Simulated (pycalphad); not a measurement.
CALPHAD calculation (pycalphad, COST 507 light-alloy database (1999)), 1 atm. These are 1990s assessments: newer ones move some temperatures and phases. The system is extrapolated from its subsystems; higher-order compounds may be missing. Phase fractions are per mole of atoms.

Question: Give the equilibrium state of Al-5.897Cr-1.632Cu (wt.%) at 600 K.

Answer: 
```
T = 600.00 K, P = 101325 Pa, N = 1 mol of atoms
G = -22802 J/mol, H = 4902 J/mol, S = 46.17 J/(mol K)  (SER reference)
chemical potentials (J/mol): Al -20004, Cr -97501, Cu -66237
phase             fraction      x(Al)      x(Cr)      x(Cu)
FCC_A1              0.7467     0.9971   0.000103     0.0028
AL13CR2             0.2379     0.8667     0.1333       none
ALCU_THETA          0.0154     0.6695       none     0.3305
```

Question: Give the equilibrium state of Al-5.897Cr-1.632Cu (wt.%) at 1100 K.

Answer: LIQUID, fraction 0.903, with 3.5 Cr, 1.8 Cu wt.%; AL11CR2, fraction 0.097, with 25.9 Cr, no Cu wt.%.

Database names, with the compositions (at.%) that they take in these runs: AL11CR2: Al 85 Cr 15; AL13CR2: Al 87 Cr 13; ALCU_THETA: Al 67 Cu 33. FCC_A1 is fcc. An entry "none" or "no" means that the model of the phase leaves that element out.
